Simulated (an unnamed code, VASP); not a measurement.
## Cross-check of HfAl2Te2SeS (1T-HfSeTe under Al2STe, AC) between VASP and the unnamed code

Wanted: the spread between two codes on one cell, functional and k mesh. Of the first pair: The structure shown is the start of the unnamed-code relaxation below; VASP solves that cell, so the two are compared at the walk's first step.

Main program and level: unnamed code; plane waves, with VASP 6.6.1 beside it; LDA.

### 1. The starting structure

The cell holds 7 atoms: 2 Te, 1 Hf, 1 Se, 2 Al and 1 S. Its edges and angles: a = 3.847 Å, b = 3.847 Å, c = 53.572 Å, α = 90.0°, β = 90.0°, γ = 120.0°. Vacuum lies along c.

### 2. The unnamed code: relaxation, LDA

The unnamed code runs on its default PAW (the set named soft_2) files.

The two programs are compared at the cell with which this relaxation starts, whose forces are those of its first step.

The input, input.yaml:

```yaml
crystal:
  lattice:
    - [3.8474, 0.0, 0.0]
    - [-1.9237, 3.3319461385, 0.0]
    - [0.0, 0.0, 53.5718240181]
  atoms:
    - { symbol: Te, position: [0.6666666667, 0.3333333333, 0.3947970857] }
    - { symbol: Hf, position: [0.0, 0.0, 0.4315242423] }
    - { symbol: Se, position: [0.3333333333, 0.6666666667, 0.4629407183] }
    - { symbol: Te, position: [0.0, 0.0, 0.5226736107] }
    - { symbol: Al, position: [0.6666666667, 0.3333333333, 0.5489084015] }
    - { symbol: Al, position: [0.6666666667, 0.3333333333, 0.5940814014] }
    - { symbol: S, position: [0.0, 0.0, 0.6052029143] }
  periodic: [true, true, false]
kpoints:
  mp_grid: { grid: [12, 12, 1] }
hamiltonian:
  xc: lda
scf:
  occupations: { method: fermi_dirac, width: 0.05 }
  convergence: { dr2_threshold: 1.0e-09 }
relax:
  f_tol: 0.004
  max_steps: 90
  cell: {}
output:
  write_potential: true
  write_density: true
  volumetric_format: npy
```

Started as:

```sh
$ dft run input.yaml --threads 4 --pin off --max-ram 6144MiB --backend cpu --events-out ev --progress --plain --runs-dir out
```

Numbers of over 12 decimals in the logs are rounded to 6 here.

What it wrote:

```text
Warning: relax.cell: scf.convergence.dr2_threshold = 1e-9 eV is looser than the 1.54699381376e-10 eV advised for a relaxation that steers and ends on the stress (1e-10 eV for each atom of the cell: 7, times the square of relax.cell.stress_2d_tol = 0.05 N/m over 21.3 Å (the atoms' height at the walk's start and 5 Å past either face), 2.351e-2 GPa, over a crystal's default 0.05). What an SCF threshold leaves in a stress goes as its square root, and in the free energy as the threshold itself, and one threshold admits the most on a small cell: [figures from the program's tests cut] Set scf.convergence.dr2_threshold to 1.54699381376e-10 eV or tighter. [rest of the remark cut]
Engine: dft, aarch64-unknown-linux-gnu
Pseudopotentials: kind: paw
Pseudopotential: Te, paw, valence charge 16, recommended cutoff 420 eV (normal), Te.paw
Pseudopotential: Hf, paw, valence charge 26, recommended cutoff 420 eV (normal), Hf.paw
Pseudopotential: Se, paw, valence charge 16, recommended cutoff 420 eV (normal), Se.paw
Pseudopotential: Al, paw, valence charge 3, recommended cutoff 420 eV (normal), Al.paw
Pseudopotential: S, paw, valence charge 6, recommended cutoff 420 eV (normal), S.paw
Functional definition: SPW92
  exchange = slater_x
  correlation = pw_c
Crystal: 7 atoms, lattice volume = 686.755 Å³
Basis set: ecut = 420 eV, 13379 PW (Γ)
Bands: 52, of which v1, the nominal top of the filled ones, is band 43 counted from 1 (42 counted from 0)
Symmetry: 6 space group operations
Space group: P3m1 (ITA 156), of the structure as read, at distance tolerance 8.8e-5 Å
k-points: 19 of 144 (time reversal used)
Non-local potential: Te, projectors of the file, l = 0: 2, l = 1: 2, l = 2: 2, l = 3: 2
Non-local potential: Hf, projectors of the file, l = 0: 3, l = 1: 2, l = 2: 2, l = 3: 3
Non-local potential: Se, projectors of the file, l = 0: 2, l = 1: 2, l = 2: 3, l = 3: 1
Non-local potential: Al, projectors of the file, l = 0: 2, l = 1: 2, l = 2: 1
Non-local potential: S, projectors of the file, l = 0: 2, l = 1: 2, l = 2: 2
PAW form: soft (Blöchl's): semilocal exchange-correlation on the pseudo side does not see the compensation charge
PAW frozen core: Te, regenerated for the run's functional, and the local potential with it (the file was generated under x = pbe(κ = 0.804, μ = 0.219515), c = pbe(β = 0.066725))
PAW frozen core: Hf, regenerated for the run's functional, and the local potential with it (the file was generated under x = pbe(κ = 0.804, μ = 0.219515), c = pbe(β = 0.066725))
PAW frozen core: Se, regenerated for the run's functional, and the local potential with it (the file was generated under x = pbe(κ = 0.804, μ = 0.219515), c = pbe(β = 0.066725))
PAW frozen core: Al, regenerated for the run's functional, and the local potential with it (the file was generated under x = pbe(κ = 0.804, μ = 0.219515), c = pbe(β = 0.066725))
PAW frozen core: S, regenerated for the run's functional, and the local potential with it (the file was generated under x = pbe(κ = 0.804, μ = 0.219515), c = pbe(β = 0.066725))
PAW one-centre angular grid: Te, 590 points (default); XC on 64 Gauss nodes
PAW one-centre angular grid: Hf, 590 points (default); XC on 64 Gauss nodes
PAW one-centre angular grid: Se, 590 points (default); XC on 64 Gauss nodes
PAW one-centre angular grid: Al, 110 points (default); XC on 64 Gauss nodes
PAW one-centre angular grid: S, 110 points (default); XC on 64 Gauss nodes
Initial density: superposition of atomic densities (neutral atoms: chi_scale 0, normalization atom), corrected by the library's trained network
Initial wavefunctions: pseudopotential atomic-orbital guess
Functional: x = slater, c = lda
SCF iter   1: F=—  HF=-36414.215236 eV  |F-HF|=—  |Δ(HF+E_count)|=         —  Δρ=2.86e-3  dr2=4.01e-1  ethr=1.77e-3  ⟨swp⟩=14.0  Hψ=5686  notcnv=0  defer=16
preconditioner: auto → LDOS  [metal: Δε(μ)=0.087 eV  Ē_g=10.237 eV  σ=0.050 eV  W_gap=0.41  n_scr=74 (ndim 8)  ℏωp=9.8 eV  f_vac=0.718  D(μ)=1.10/eV (n_scr^D=8)  β→1.0]
SCF iter   2: F=—  HF=-36414.802245 eV  |F-HF|=—  |Δ(HF+E_count)|=   5.87e-1  Δρ=7.31e-3  dr2=2.34e1  ethr=4.66e-4  ⟨swp⟩=7.2  Hψ=2287  notcnv=0  defer=45  recentre
SCF iter   3: F=—  HF=-36414.195789 eV  |F-HF|=—  |Δ(HF+E_count)|=   6.06e-1  Δρ=2.02e-3  dr2=2.13e-1  ethr=4.66e-4  ⟨swp⟩=5.8  Hψ=1913  notcnv=0  defer=50
[...]
SCF iter   2: F=—  HF=-36414.902741 eV  |F-HF|=—  |Δ(HF+E_count)|=   3.07e-5  Δρ=1.41e-5  dr2=1.86e-6  ethr=6.40e-10  ⟨swp⟩=4.9  Hψ=3201  notcnv=0
SCF iter   3: F=—  HF=-36414.902740 eV  |F-HF|=—  |Δ(HF+E_count)|=   1.48e-6  Δρ=5.56e-6  dr2=1.28e-6  ethr=6.40e-10  ⟨swp⟩=3.7  Hψ=2408  notcnv=0
SCF iter   4: F=—  HF=-36414.902740 eV  |F-HF|=—  |Δ(HF+E_count)|=   2.04e-7  Δρ=2.43e-6  dr2=3.64e-7  ethr=6.40e-10  ⟨swp⟩=3.1  Hψ=1951  notcnv=0
SCF iter   5: F=—  HF=-36414.902740 eV  |F-HF|=—  |Δ(HF+E_count)|=   5.92e-8  Δρ=8.27e-7  dr2=1.58e-8  ethr=4.23e-10  ⟨swp⟩=2.2  Hψ=1705  notcnv=0
SCF iter   6: F=—  HF=-36414.902740 eV  |F-HF|=—  |Δ(HF+E_count)|=   3.85e-9  Δρ=3.19e-7  dr2=1.98e-9  ethr=1.84e-11  ⟨swp⟩=4.0  Hψ=2420  notcnv=0
SCF iter   7: F=-36414.902740 eV  HF=-36414.902740 eV  |F-HF|=6.48e-10  |Δ(HF+E_count)|=  2.26e-10  Δρ=1.39e-7  dr2=7.27e-11  ethr=1.16e-12  ⟨swp⟩=16.2  Hψ=7730  notcnv=0
SCF 8 converged in 7 iterations: F = -36414.902740 eV  dr2 = 7.27e-11
relax step   8: F+E_penalty+E_count = -36414.90273967 eV  Δ(F+E_penalty+E_count) = +1.599e-3 eV  max|allowed force component| = 6.226e-4 eV/Å  Δτ_max = 0.0000 Å  P = -0.007 N/m  Ω = 654.523 Å³  fix = [c, alpha, beta]  reactions: c -0.000 N/m  stress off target by 6.86e-3 N/m on what of the cell is left free  SCF on the basis re-selected at this cell (its energy is not comparable with the rows above)  (7 SCF iters)
basis re-selected at this cell: Δ(F+E_penalty+E_count) = +1.599e-3 eV, ΔP = -0.009 N/m vs the last step (what re-selecting the basis moved, of the pressure what is left beyond the Pulay correction that the steps carried, after the strain that the cell walked since its last selection, with what the two solves' SCF thresholds leave and, on support functions, any second-order correction that the steps lacked; it is no m [...]
WARN: The output density's exchange-correlation potential varies sharply where the density is thin. Do not read a vacuum level from v_tot or v_xc, or from such a field of the output density. On a cell that repeats whose density bears no net charge and no dipole along the vacuum's axis use v_es (v_loc + v_h of the components); under efield.dipole_correction with no amplitude use v_es + v_field, which holds any externa [...]
SCF converged after 7 iterations
Free energy (F): -36414.902740 eV
Harris-Foulkes:  -36414.902740 eV  (|F-HF|=6.48e-10)
Internal energy: -36414.893782 eV  (E = F + TS)
E sigma→0 (E₀):  -36414.898261 eV
Entropy (-TS):   -0.008957 eV (-1.280 meV/atom)
Fermi energy:    -5.020731 eV
--- Per-component energies (eV) ---
  E_band       = -2309.662266
  E_kinetic    = 1060.380913
  E_local      = -537306.986203  (includes V_loc(G=0)·N_el)
  E_nonlocal   = -2379.426433
  E_hartree    = 268093.209067
  E_xc         = -823.836509
  E_vxc        = -721.283248  (∫ρ·V_xc dr)
  E_paw        = -18987.654194  (= ΣΔE_a)
  E_vpaw       = 851.233445  (= ΣTr[D̂ρ^β])
  E_aug_tail   = -0.001025  (compensation charges beyond the density's cutoff)
  E_ewald      = 253923.124044
  E_core_change = 6.296558  (= ΣΔE_core)
  E_smearing   = -0.008957  (= −TS)
  E_closure    = 0.000000  (closes the sum)
  Σ components = -36414.902740   (vs F -36414.902740, Δ=0.00e0)
--- Forces (eV/Å), atoms counted from 1 ---
  atom   1  Te     0.00000000     0.00000000    -0.00044174
  atom   2  Hf    -0.00000000    -0.00000000    -0.00013767
  atom   3  Se     0.00000000    -0.00000000    -0.00041953
  atom   4  Te    -0.00000000    -0.00000000     0.00031884
  atom   5  Al     0.00000000    -0.00000000     0.00075341
  atom   6  Al     0.00000000    -0.00000000     0.00047695
  atom   7  S      0.00000000     0.00000000     0.00071563
  max |Σ_I F_I| component: 1.27e-3 eV/Å
--- 2D stress c σ (N/m, compression-positive) ---
       -0.006864      -0.000000      -0.000000
       -0.000000      -0.006864      -0.000000
       -0.000000      -0.000000      -0.000000
  P = ½ c Tr σ = -0.0069 N/m
--- Band table (eV; the first three rows and the last of 19) ---
  k-point 0: bands = [... 39 lower, -5.0499, -5.0499, -4.5975, -4.5975, -4.0340, -4.0340, -3.7975, -3.4565, ... 5 higher]
  k-point 1: bands = [... 39 lower, -5.6956, -5.4230, -5.2201, -4.9902, -3.9982, -3.6186, -3.4520, -3.1359, ... 5 higher]
  k-point 2: bands = [... 39 lower, -6.3428, -5.8377, -5.6110, -5.4659, -4.2413, -3.1069, -3.0669, -2.8397, ... 5 higher]
  k-point 18: bands = [... 39 lower, -7.7354, -7.3356, -7.0492, -7.0019, -4.0577, -3.2720, -2.9350, -2.8587, ... 5 higher]
  the weakly bound empty levels are not read free of the cell's end (no_gap_told)
--- Relaxed structure (7 steps of the walk, 7 accepted, 1 SCFs on fresh bases) ---
  F+E_penalty+E_count = -36414.90273967 eV   max|allowed force component| = 6.226e-4 eV/Å   (the final SCF, on the basis selected at the relaxed cell)
  cell:  # Å, volume = 654.5230 Å³
    - [3.756029, 0, 0]
    - [-1.878014, 3.252816, 0]
    - [0, 0, 53.5718240181]
  atoms:
    - { symbol: Te, position: [0.666667, 0.333333, 0.397219] }
    - { symbol: Hf, position: [-4.6869943402594885e-17, -4.2294210461295264e-17, 0.431848] }
    - { symbol: Se, position: [0.333333, 0.666667, 0.459481] }
    - { symbol: Te, position: [-5.00954429361316e-17, -4.2294210461295264e-17, 0.519867] }
    - { symbol: Al, position: [0.666667, 0.333333, 0.546265] }
    - { symbol: Al, position: [0.666667, 0.333333, 0.59388411351] }
    - { symbol: S, position: [-4.064733490826728e-17, -4.2294210461295264e-17, 0.611564] }
```

The job ended after 5 min (4 threads of Arm Neoverse N1, shared host; peak memory 1.5 GiB).

(Part 1 of 2 ends here.)

[Lines on the potential files, build, host, timing and source positions are cut from VASP's logs without a mark.]

[Logs are printed without paths, hosts, clocks, repeated set-up lines and the standing remarks that a program may print on its own settings, such as how far it seeks lower states.]

[Hosts, paths, dates, database ids (printed as entryN), source tags and the programs' standing remarks are cut or masked in the printed files.]

[VASP runs that did not converge can be left out without a line of their own.]
